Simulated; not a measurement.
## Offsets and T(E) for ZnSe/BeTe

Is the second crystal in ZnSe/BeTe a barrier for electrons, for holes, or both? The lead is ZnSe zinc blende(001) and the layer set into it BeTe zinc blende(001), on a common net of side 4.059 Å (+0.0 % and +1.4 % against typed lattice constants near PBE's). Layer spacings come from each crystal relaxed along the normal on that net, and the joins take bond lengths estimated from both crystals. The first steps treat the bulk crystals alone.

Program: an electronic-structure code. Level of theory: PBE DFT, plane waves, PAW files, in the first sound run; inputs show where later runs differ. Results are calculated unless marked as measured.

## Step 1: Set-up

The structure is cubic, space group F-43m (No. 216). Conventional cell: a = 5.740 Å, b = 5.740 Å, c = 5.740 Å, α = 90.00°, β = 90.00°, γ = 90.00°. Nearest to Zn lie 4 Se at 2.49 Å. Nearest to Se lie 4 Zn at 2.49 Å. Farther neighbours and most contacts between anions are not listed.

## Step 2: Relaxing along the normal, strain 0, crystal ZnSe zinc blende(001)

The crystal is held to the common net and relaxed along the normal.

File input.yaml:

```yaml
crystal:
  lattice:
    - [4.058792924, 0.0, 0.0]
    - [0.0, 4.058792924, 0.0]
    - [0.0, 0.0, 5.74]
  atoms:
    - { symbol: Zn, position: [0.0, 0.0, 0.0] }
    - { symbol: Se, position: [0.5, 0.0, 0.25] }
    - { symbol: Zn, position: [0.5, 0.5, 0.5] }
    - { symbol: Se, position: [0.0, 0.5, 0.75] }
kpoints:
  mp_grid: { grid: [6, 6, 4] }
scf:
  occupations: { method: fixed }
  max_iter: 120
hamiltonian:
  xc: pbe
output: {}
relax:
  f_tol: 0.01
  max_steps: 40
  cell: { fix: [a, b, angles] }
```

On the command line:

```sh
> dft run input.yaml --threads 8 --pin off --max-ram 20480MiB --backend cpu --events-out ev --progress --plain --runs-dir out
```

Numbers of over 12 decimals in the logs are rounded to 6 here.

Log:

```text
Engine: dft, x86_64-unknown-linux-gnu
Pseudopotentials: kind: paw
Pseudopotential: Zn, paw, valence charge 12, recommended cutoff 420 eV (normal), Zn.paw
Pseudopotential: Se, paw, valence charge 16, recommended cutoff 420 eV (normal), Se.paw
Functional definition: PBE
  parameter kappa = 0.804
  parameter beta = 0.066725
  exchange = pbe_x(kappa = kappa, mu = beta*pi^2/3)
  correlation = pbe_c(beta = beta)
Crystal: 4 atoms, lattice volume = 94.560 Å³
Basis set: ecut = 420 eV, 1875 PW (Γ), exchange–correlation on 60×60×80 points (8 copies of the dense FFT grid, shifted against one another)
Bands: 34, of which v1, the nominal top of the filled ones, is band 28 counted from 1 (27 counted from 0)
Symmetry: 16 space group operations
Space group: F-43m (ITA 216), of the structure as read, at distance tolerance 4.6e-5 Å
k-points: 30 of 144 (time reversal used)
Non-local potential: Zn, projectors of the file, l = 0: 2, l = 1: 2, l = 2: 3, l = 3: 1
Non-local potential: Se, projectors of the file, l = 0: 2, l = 1: 2, l = 2: 3, l = 3: 1
PAW form: soft (Blöchl's): semilocal exchange-correlation on the pseudo side does not see the compensation charge
PAW one-centre angular grid: Zn, 590 points (default); XC on 64 Gauss nodes
PAW one-centre angular grid: Se, 590 points (default); XC on 64 Gauss nodes
Initial density: superposition of atomic densities (neutral atoms: chi_scale 0, normalization atom), corrected by the library's trained network
Initial wavefunctions: pseudopotential atomic-orbital guess
Functional: x = pbe(κ = 0.804, μ = 0.219515), c = pbe(β = 0.066725)
SCF iter   1: F=—  HF=-17579.069693 eV  |F-HF|=—  |Δ(HF+E_count)|=         —  Δρ=7.41e-4  dr2=8.51e-4  ethr=1.77e-3  ⟨swp⟩=4.9  Hψ=3772  notcnv=0  defer=109
preconditioner: auto → Resta (q_TF=auto, 2.500 Å⁻¹)  ε∞=5.4  [insulator: Δε(μ)=1.130 eV  Ē_g=10.985 eV  n_scr=28 (ndim 8)  ℏωp=22.9 eV  f_vac=0.131  ε∞_Penn≈5.4]
SCF iter   2: F=—  HF=-17579.069499 eV  |F-HF|=—  |Δ(HF+E_count)|=   1.94e-4  Δρ=4.73e-4  dr2=3.15e-4  ethr=1.52e-6  ⟨swp⟩=2.0  Hψ=1549  notcnv=0  defer=120
SCF iter   3: F=—  HF=-17579.069561 eV  |F-HF|=—  |Δ(HF+E_count)|=   6.27e-5  Δρ=3.85e-4  dr2=6.82e-5  ethr=5.63e-7  ⟨swp⟩=2.0  Hψ=1564  notcnv=0  defer=90
automatic band count: iteration 3 solves 33 bands in place of 34: the levels show a gap, and the empty bands left out lie too high to hold charge; the band table lists the bands solved (type scf.n_extra_bands for more)
SCF iter   4: F=—  HF=-17579.069520 eV  |F-HF|=—  |Δ(HF+E_count)|=   4.11e-5  Δρ=1.03e-4  dr2=9.35e-6  ethr=1.22e-7  ⟨swp⟩=2.0  Hψ=1444  notcnv=0  defer=26
SCF iter   5: F=—  HF=-17579.069529 eV  |F-HF|=—  |Δ(HF+E_count)|=   8.60e-6  Δρ=4.29e-5  dr2=3.72e-6  ethr=1.67e-8  ⟨swp⟩=2.2  Hψ=1554  notcnv=0  defer=26
SCF iter   6: F=—  HF=-17579.069531 eV  |F-HF|=—  |Δ(HF+E_count)|=   2.00e-6  Δρ=1.42e-5  dr2=3.01e-7  ethr=6.65e-9  ⟨swp⟩=2.3  Hψ=1640  notcnv=0  defer=46
SCF iter   7: F=-17579.069531 eV  HF=-17579.069531 eV  |F-HF|=6.05e-8  |Δ(HF+E_count)|=   4.72e-7  Δρ=4.27e-6  dr2=3.36e-8  ethr=1.79e-10  ⟨swp⟩=4.2  Hψ=3647  notcnv=0
SCF 1 converged in 7 iterations: F = -17579.069531 eV  dr2 = 3.36e-8
  greatest PAW one-centre occupation: 1.000 electrons in one spin orbital (limit 2), on the Se atom at site 3 (counted from 0), in its partial waves of l = 2
relax step   1: F+E_penalty+E_count = -17579.06953141 eV  Δ(F+E_penalty+E_count) = +0.000e0 eV  max|allowed force component| = 1.214e-17 eV/Å  Δτ_max = 0.0000 Å  P = -0.207 GPa  Ω = 94.560 Å³  fix = [a, b, alpha, beta, gamma]  reactions: a -0.194, b -0.194 GPa  (7 SCF iters, dr2 threshold 1.00e-7 eV, accepted)
Crystal: 4 atoms, lattice volume = 94.349 Å³
Initial density: handed on by an earlier stage of this run
Initial wavefunctions: those handed on with the density
iter 1 solved again at ethr=1.66e-8 eV; its pass at ethr=3.10e-3 eV (dr2=9.31e-6 eV) is discarded
SCF iter   1: F=—  HF=-17579.069788 eV  |F-HF|=—  |Δ(HF+E_count)|=         —  Δρ=1.03e-4  dr2=9.29e-6  ethr=1.66e-8  ⟨swp⟩=3.0  Hψ=4597  notcnv=0  defer=40
automatic band count: iteration 1 solves 32 bands in place of 34: the levels show a gap, and the empty bands left out lie too high to hold charge; the band table lists the bands solved (type scf.n_extra_bands for more)
preconditioner: auto → Resta (q_TF=auto, 2.501 Å⁻¹)  ε∞=6.1  [insulator: Δε(μ)=1.141 eV  Ē_g=10.155 eV  n_scr=28 (ndim 8)  ℏωp=22.9 eV  f_vac=0.128  ε∞_Penn≈6.1]
SCF iter   2: F=—  HF=-17579.069791 eV  |F-HF|=—  |Δ(HF+E_count)|=   2.69e-6  Δρ=6.63e-5  dr2=3.74e-6  ethr=1.66e-8  ⟨swp⟩=1.0  Hψ=960  notcnv=0  defer=40
SCF iter   3: F=—  HF=-17579.069791 eV  |F-HF|=—  |Δ(HF+E_count)|=   5.87e-7  Δρ=3.60e-5  dr2=9.08e-7  ethr=6.67e-9  ⟨swp⟩=2.0  Hψ=1426  notcnv=0  defer=40
SCF iter   4: F=-17579.069791 eV  HF=-17579.069791 eV  |F-HF|=5.26e-8  |Δ(HF+E_count)|=   4.88e-7  Δρ=9.51e-6  dr2=9.75e-8  ethr=2.45e-10  ⟨swp⟩=3.0  Hψ=4014  notcnv=0
SCF 2 converged in 4 iterations: F = -17579.069791 eV  dr2 = 9.75e-8
relax step   2: F+E_penalty+E_count = -17579.06979094 eV  Δ(F+E_penalty+E_count) = -2.595e-4 eV  max|allowed force component| = 1.390e-16 eV/Å  Δτ_max = 0.0000 Å  P = -0.082 GPa  Ω = 94.349 Å³  energy of the carried Pulay correction = +6.725e-5 eV  fix = [a, b, alpha, beta, gamma]  reactions: a -0.094, b -0.094 GPa  (4 SCF iters, dr2 threshold 1.37e-7 eV, accepted)
Crystal: 4 atoms, lattice volume = 94.280 Å³
iter 1 solved again at ethr=2.49e-9 eV; its pass at ethr=3.10e-3 eV (dr2=1.39e-6 eV) is discarded
SCF iter   1: F=—  HF=-17579.069821 eV  |F-HF|=—  |Δ(HF+E_count)|=         —  Δρ=3.41e-5  dr2=1.29e-6  ethr=2.49e-9  ⟨swp⟩=3.1  Hψ=4436  notcnv=0  defer=1
automatic band count: iteration 1 solves 32 bands in place of 34: the levels show a gap, and the empty bands left out lie too high to hold charge; the band table lists the bands solved (type scf.n_extra_bands for more)
preconditioner: auto → Resta (q_TF=auto, 2.501 Å⁻¹)  ε∞=6.1  [insulator: Δε(μ)=1.142 eV  Ē_g=10.157 eV  n_scr=28 (ndim 8)  ℏωp=22.9 eV  f_vac=0.128  ε∞_Penn≈6.1]
SCF iter   2: F=—  HF=-17579.069825 eV  |F-HF|=—  |Δ(HF+E_count)|=   3.77e-6  Δρ=2.31e-5  dr2=6.21e-7  ethr=2.31e-9  ⟨swp⟩=1.0  Hψ=960  notcnv=0  defer=1
SCF iter   3: F=—  HF=-17579.069825 eV  |F-HF|=—  |Δ(HF+E_count)|=   2.18e-7  Δρ=9.98e-6  dr2=6.29e-8  ethr=1.11e-9  ⟨swp⟩=2.0  Hψ=1500  notcnv=0  defer=1
SCF iter   4: F=—  HF=-17579.069825 eV  |F-HF|=—  |Δ(HF+E_count)|=   2.24e-8  Δρ=3.45e-6  dr2=9.55e-9  ethr=1.12e-10  ⟨swp⟩=2.0  Hψ=1440  notcnv=0  defer=1
SCF iter   5: F=-17579.069825 eV  HF=-17579.069825 eV  |F-HF|=1.64e-9  |Δ(HF+E_count)|=   1.45e-8  Δρ=1.03e-6  dr2=1.18e-9  ethr=1.48e-11  ⟨swp⟩=4.0  Hψ=3570  notcnv=0
SCF 3 converged in 5 iterations: F = -17579.069825 eV  dr2 = 1.18e-9
relax step   3: F+E_penalty+E_count = -17579.06982533 eV  Δ(F+E_penalty+E_count) = -3.439e-5 eV  max|allowed force component| = 1.700e-16 eV/Å  Δτ_max = 0.0000 Å  P = -0.041 GPa  Ω = 94.280 Å³  energy of the carried Pulay correction = +8.919e-5 eV  fix = [a, b, alpha, beta, gamma]  reactions: a -0.062, b -0.062 GPa  (5 SCF iters, dr2 threshold 8.29e-9 eV, accepted)
Initial wavefunctions: pseudopotential atomic-orbital guess (no wavefunctions were taken with the density)
iter 1 solved again at ethr=3.23e-8 eV; its pass at ethr=3.10e-3 eV (dr2=1.81e-5 eV) is discarded
SCF iter   1: F=—  HF=-17579.069746 eV  |F-HF|=—  |Δ(HF+E_count)|=         —  Δρ=4.32e-6  dr2=4.65e-9  ethr=3.23e-8  ⟨swp⟩=3.0  Hψ=6629  notcnv=0  defer=118
preconditioner: auto → Resta (q_TF=auto, 2.501 Å⁻¹)  ε∞=5.4  [insulator: Δε(μ)=1.142 eV  Ē_g=10.993 eV  n_scr=28 (ndim 8)  ℏωp=22.9 eV  f_vac=0.128  ε∞_Penn≈5.4]
SCF iter   2: F=—  HF=-17579.069748 eV  |F-HF|=—  |Δ(HF+E_count)|=   2.77e-6  Δρ=5.49e-6  dr2=1.34e-8  ethr=8.31e-12  ⟨swp⟩=2.3  Hψ=1856  notcnv=0  defer=86
SCF iter   3: F=—  HF=-17579.069748 eV  |F-HF|=—  |Δ(HF+E_count)|=   1.76e-9  Δρ=1.23e-6  dr2=5.74e-10  ethr=8.31e-12  ⟨swp⟩=2.0  Hψ=1442  notcnv=0  defer=86
SCF iter   4: F=—  HF=-17579.069748 eV  |F-HF|=—  |Δ(HF+E_count)|=  5.82e-11  Δρ=2.55e-7  dr2=5.89e-11  ethr=1.02e-12  ⟨swp⟩=2.0  Hψ=1498  notcnv=0  defer=86
SCF iter   5: F=-17579.069748 eV  HF=-17579.069748 eV  |F-HF|=6.91e-11  |Δ(HF+E_count)|=  9.82e-11  Δρ=1.56e-7  dr2=2.27e-11  ethr=1.00e-12  ⟨swp⟩=4.0  Hψ=3663  notcnv=0
SCF 4 converged in 5 iterations: F = -17579.069748 eV  dr2 = 2.27e-11
relax step   4: F+E_penalty+E_count = -17579.06974834 eV  Δ(F+E_penalty+E_count) = +7.700e-5 eV  max|allowed force component| = 1.978e-16 eV/Å  Δτ_max = 0.0000 Å  P = -0.041 GPa  Ω = 94.280 Å³  fix = [a, b, alpha, beta, gamma]  reactions: a -0.062, b -0.062 GPa  stress off target by 2.81e-4 GPa on what of the cell is left free  SCF on the basis re-selected at this cell (its energy is not comparable with the rows above)  (5 SCF iters)
basis re-selected at this cell: Δ(F+E_penalty+E_count) = +7.700e-5 eV, ΔP = -0.000 GPa vs the last step (what re-selecting the basis moved, of the pressure what is left beyond the Pulay correction that the steps carried, after the strain that the cell walked since its last selection, with what the two solves' SCF thresholds leave and, on support functions, any second-order correction that the steps lacked; it is no m [...]
SCF converged after 5 iterations
Free energy (F): -17579.069748 eV
Harris-Foulkes:  -17579.069748 eV  (|F-HF|=6.91e-11)
Internal energy: -17579.069748 eV  (E = F + TS)
E sigma→0 (E₀):  -17579.069748 eV
Fermi energy:    6.313758 eV
--- Per-component energies (eV) ---
  E_band       = -783.930452
  E_kinetic    = 498.649550
  E_local      = -8887.053178  (includes V_loc(G=0)·N_el)
  E_nonlocal   = 37.409004
  E_hartree    = 4112.095841
  E_xc         = -482.032995
  E_vxc        = -299.276853  (∫ρ·V_xc dr)
  E_paw        = -7479.576219  (= ΣΔE_a)
  E_vpaw       = -357.848585  (= ΣTr[D̂ρ^β])
  E_aug_tail   = -0.001864  (compensation charges beyond the density's cutoff)
  E_ewald      = -5378.559888
  E_smearing   = -0.000000  (= −TS)
  E_closure    = -0.000000  (closes the sum)
  Σ components = -17579.069748   (vs F -17579.069748, Δ=0.00e0)
--- Forces (eV/Å), atoms counted from 1 ---
  atom   1  Zn     0.00000000     0.00000000    -0.00000000
  atom   2  Se     0.00000000    -0.00000000     0.00000000
  atom   3  Zn     0.00000000     0.00000000    -0.00000000
  atom   4  Se     0.00000000    -0.00000000     0.00000000
  max |Σ_I F_I| component: 4.58e-16 eV/Å
--- Stress (GPa, compression-positive) ---
       -0.061948       0.000000       0.000000
        0.000000      -0.061948      -0.000000
        0.000000      -0.000000      -0.000281
  P = ⅓ Tr σ = -0.0414 GPa (-0.414 kbar)
--- Relaxed structure (3 steps of the walk, 3 accepted, 1 SCFs on fresh bases) ---
  F+E_penalty+E_count = -17579.06974834 eV   max|allowed force component| = 1.978e-16 eV/Å   (the final SCF, on the basis selected at the relaxed cell)
  cell:  # Å, volume = 94.2800 Å³
    - [4.058792924, 0.0, 0.0]
    - [0.0, 4.058792924, 0]
    - [0.0, 0, 5.723026]
  atoms:
    - { symbol: Zn, position: [0, 0, 0] }
    - { symbol: Se, position: [0.5, 0, 0.250000] }
    - { symbol: Zn, position: [0.5, 0.5, 0.500000] }
    - { symbol: Se, position: [0, 0.5, 0.750000] }
```

Run time: 2.5 s. Hardware: 8 threads of Intel Xeon 6975P-C (Granite Rapids), shared host; peak memory 0.54 GiB; 14 s of CPU time.

Step by step:

```csv
step,energy less that of the first step (eV),largest force component (eV/Å),pressure (GPa),volume (Å³)
1,0.0000,0.0000,-0.21,94.56
2,-0.0003,0.0000,-0.08,94.35
3,-0.0003,0.0000,-0.04,94.28
4*,-0.0002,0.0000,-0.04,94.28
```

Relaxation steps marked * repeat the geometry before them on a plane-wave basis chosen anew for their cell, so energy and pressure can jump there.

Forces are held to the 16 operations that the run works with; a distortion that breaks them can't arise in this run.

```csv
cell as run,before,after,change
a (Å),4.059,4.059,-0.0 %
b (Å),4.059,4.059,-0.0 %
c (Å),5.740,5.723,-0.3 %
volume (Å³/atom),23.64,23.57,-0.3 %
```

The relaxed structure:

```cif
data_structure
_symmetry_space_group_name_H-M 'P 1'
_symmetry_Int_Tables_number 1
_cell_length_a 4.0588
_cell_length_b 4.0588
_cell_length_c 5.7230
_cell_angle_alpha 90.000
_cell_angle_beta 90.000
_cell_angle_gamma 90.000
_cell_volume 94.28
loop_
_atom_site_label
_atom_site_type_symbol
_atom_site_fract_x
_atom_site_fract_y
_atom_site_fract_z
_atom_site_occupancy
Zn1 Zn 0.00000 0.00000 0.00000 1
Se2 Se 0.50000 0.00000 0.25000 1
Zn3 Zn 0.50000 0.50000 0.50000 1
Se4 Se 0.00000 0.50000 0.75000 1
```

This step gave:

```yaml
free_energy: -17579.0697 eV
fermi_energy: 6.314 eV
pressure: -0.04139 GPa
```

## Step 3: Band edges, strain 0, crystal ZnSe zinc blende(001)

The band edges of this cell are searched, off the mesh as well.

Edit input.yaml of step 2 so:

```diff
@@ -4,3 +4,3 @@
     - [0.0, 4.058792924, 0.0]
-    - [0.0, 0.0, 5.74]
+    - [0.0, 0.0, 5.7230256206]
   atoms:
@@ -12,2 +12,3 @@
   mp_grid: { grid: [6, 6, 4] }
+  band_path: { path: [VBM, CBM], npoints: 24 }
 scf:
@@ -17,6 +18,7 @@
   xc: pbe
-output: {}
-relax:
-  f_tol: 0.01
-  max_steps: 40
-  cell: { fix: [a, b, angles] }
+output:
+  eigenvalues: true
+checkpoint:
+  write: ZnSe.run
+  compress: false
+  write_wavefunctions: false
```

Log:

```text
[...]
Crystal: 4 atoms, lattice volume = 94.280 Å³
Basis set: ecut = 420 eV, 1875 PW (Γ)
Bands: 34, of which v1, the nominal top of the filled ones, is band 28 counted from 1 (27 counted from 0)
Symmetry: 16 space group operations
[...]
k-points: 30 of 144 (time reversal used)
[...]
SCF iter   1: F=—  HF=-17579.069980 eV  |F-HF|=—  |Δ(HF+E_count)|=         —  Δρ=7.55e-4  dr2=8.20e-4  ethr=1.77e-3  ⟨swp⟩=4.9  Hψ=3758  notcnv=0  defer=111
[...]
SCF iter   7: F=-17579.069777 eV  HF=-17579.069777 eV  |F-HF|=8.30e-8  |Δ(HF+E_count)|=   9.84e-7  Δρ=6.05e-6  dr2=3.89e-8  ethr=1.79e-10  ⟨swp⟩=6.4  Hψ=4469  notcnv=0
SCF 1 converged in 7 iterations: F = -17579.069777 eV  dr2 = 3.89e-8
[...]
NSCF: frozen V_eff on 40 k-points
[...]
SCF converged after 7 iterations
Free energy (F): -17579.069777 eV
[...]
Internal energy: -17579.069777 eV  (E = F + TS)
E sigma→0 (E₀):  -17579.069777 eV
Fermi energy:    6.313831 eV
[...]
--- Band table (eV; the first three rows and the last of 30) ---
  k-point 0: bands = [... 24 lower, 4.2355, 6.3037, 6.3037, 6.3138, 7.4561, 9.3660, 9.7515, 12.1251, ... 2 higher]
  k-point 1: bands = [... 24 lower, 4.4800, 5.0008, 5.9061, 5.9061, 8.8812, 9.5976, 10.0257, 11.3887, ... 2 higher]
  k-point 2: bands = [... 24 lower, 5.1252, 5.1252, 5.1252, 5.1252, 10.1355, 10.1355, 10.3485, 10.3485, ... 2 higher]
  k-point 29: bands = [... 24 lower, 3.6899, 3.6899, 3.8046, 3.8046, 11.7105, 11.7105, 11.8031, 11.8031, ... 2 higher]
```

Run time: 2.8 s. Hardware: 8 threads; peak memory 0.53 GiB; 17 s of CPU time.

Reading the cycles: dr2 is the Hartree energy of the density residual (eV), the measure of convergence; HF is the Harris–Foulkes estimate of the energy, which meets the free energy F at convergence.

Numbers from this step:

* free energy: -17579.0698 eV
* gap on the k-mesh: 1.142 eV
* gap on path: 1.142 eV, by band count; negative where bands overlap
* edge places on path: 0, 0 1/A along the path

Levels at VBM (eV): -6.43, -6.43, -6.43, -6.38, -6.20, -6.20, -6.09, -6.09, -6.04, -5.92, -4.59, -2.08, -2.08, -0.01, -0.01, 0.00, 1.14, 3.05, 3.44, 5.81, 5.81, 5.81.

The searched edges give 1.14 eV, as on the mesh.

(Continued in part 2 of 6.)

[Logs are printed without paths, hosts, clocks, repeated set-up lines and the standing remarks that a program may print on its own settings, such as how far it seeks lower states.]

[Hosts, paths, dates, database ids (printed as entryN), source tags and the programs' standing remarks are cut or masked in the printed files.]
